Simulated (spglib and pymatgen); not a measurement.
Space group F-43m (No. 216); a = b = c = 14.1145 Å, α = β = γ = 90.00°

```
atom  site  symmetry       x       y       z
----  ----  --------  ------  ------  ------
Sm     16e       .3m  0.5979  0.5979  0.5979
Sm     24g      2.mm  0.0607  0.2500  0.2500
Sm     24f      2.mm  0.0000  0.0000  0.1843
Mg     16e       .3m  0.8299  0.8299  0.8299
Pt     16e       .3m  0.3922  0.3922  0.3922
```

Problem. Which lines does a powder of this crystal give with Cu Kα radiation (λ = 1.54184 Å)?

Solution. Simulated powder pattern, Cu Kα, λ = 1.54184 Å (kinematic, ideal powder, no thermal factors, no anomalous dispersion; the 30 strongest lines at most, above 1 %, up to 2θ = 90°):

| 2θ (°) | d (Å) | I/Imax (%) | hkl |
|---|---|---|---|
| 10.86 | 8.149 | 35 | (111) |
| 12.54 | 7.057 | 9.4 | (200) |
| 20.87 | 4.256 | 9.6 | (311) |
| 27.55 | 3.238 | 26 | (331) |
| 28.28 | 3.156 | 5.4 | (420) |
| 31.04 | 2.881 | 40 | (422) |
| 32.98 | 2.716 | 100 | (511)+(333) |
| 35.99 | 2.495 | 39 | (440) |
| 37.70 | 2.386 | 9.0 | (531) |
| 38.26 | 2.352 | 5.5 | (600)+(442) |
| 41.97 | 2.152 | 4.1 | (533) |
| 44.47 | 2.037 | 4.8 | (444) |
| 45.92 | 1.976 | 12 | (551)+(711) |
| 46.39 | 1.957 | 9.1 | (640) |
| 49.61 | 1.838 | 13 | (553)+(731) |
| 51.82 | 1.764 | 3.7 | (800) |
| 53.11 | 1.724 | 6.5 | (733) |
| 53.54 | 1.712 | 5.4 | (644)+(820) |
| 55.22 | 1.663 | 40 | (660)+(822) |
| 56.46 | 1.630 | 15 | (555)+(751) |
| 59.68 | 1.549 | 4.0 | (911)+(753) |
| 65.84 | 1.419 | 9.8 | (933)+(755) |
| 67.70 | 1.384 | 8.5 | (862)+(10 2 0) |
| 68.80 | 1.365 | 16 | (951)+(773) |
| 72.07 | 1.311 | 6.9 | (10 4 0)+(864) |
| 77.39 | 1.233 | 4.6 | (955)+(11 3 1) |
| 80.17 | 1.197 | 6.1 | (973)+(11 3 3) |
| 81.90 | 1.176 | 8.2 | (884)+(12 0 0) |
| 82.94 | 1.164 | 14 | (11 5 1)+(777) |
| 84.66 | 1.145 | 16 | (10 6 4)+(12 2 2) |

Structure: Materials Project mp-1208870, relaxed with DFT. Analysis: spglib and pymatgen, 0.01 Å.
